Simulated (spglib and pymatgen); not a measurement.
A powder of HoNiSb₂ is tetragonal.

Simulated powder pattern, Cu Kα, λ = 1.54184 Å (kinematic, ideal powder, no thermal factors, no anomalous dispersion; the 18 strongest lines at most, above 1 %, up to 2θ = 90°):

```json
[
 {"2θ (°)": "22.59", "I/Imax (%)": "10"},
 {"2θ (°)": "28.12", "I/Imax (%)": "12"},
 {"2θ (°)": "28.83", "I/Imax (%)": "11"},
 {"2θ (°)": "29.06", "I/Imax (%)": "5.7"},
 {"2θ (°)": "30.65", "I/Imax (%)": "21"},
 {"2θ (°)": "35.01", "I/Imax (%)": "100"},
 {"2θ (°)": "35.60", "I/Imax (%)": "34"},
 {"2θ (°)": "38.77", "I/Imax (%)": "7.4"},
 {"2θ (°)": "41.57", "I/Imax (%)": "50"},
 {"2θ (°)": "51.37", "I/Imax (%)": "9.2"},
 {"2θ (°)": "53.64", "I/Imax (%)": "16"},
 {"2θ (°)": "55.85", "I/Imax (%)": "19"},
 {"2θ (°)": "58.14", "I/Imax (%)": "8.9"},
 {"2θ (°)": "60.24", "I/Imax (%)": "16"},
 {"2θ (°)": "67.77", "I/Imax (%)": "8.7"},
 {"2θ (°)": "70.06", "I/Imax (%)": "14"},
 {"2θ (°)": "71.61", "I/Imax (%)": "24"},
 {"2θ (°)": "86.69", "I/Imax (%)": "5.5"}
]
```

Q: Assign Miller indices and find the cell.

A: Centring P, a = b = 4.345 Å, c = 9.291 Å, α = β = γ = 90.00°. Lines: 22.59° (101), 28.12° (102), 28.83° (003), 29.06° (110), 30.65° (111), 35.01° (112), 35.60° (103), 38.77° (004), 41.57° (200), 51.37° (203), 53.64° (105), 55.85° (213), 58.14° (204), 60.24° (220), 67.77° (116)+(302), 70.06° (215), 71.61° (312), 86.69° (323). The structure behind the pattern has space group P4/nmm, origin choice 1 (No. 129); the lines alone need not fix it.

Coordinates from mp-1092222 of the Materials Project (computed, not measured). By spglib and pymatgen, symprec 0.01 Å.
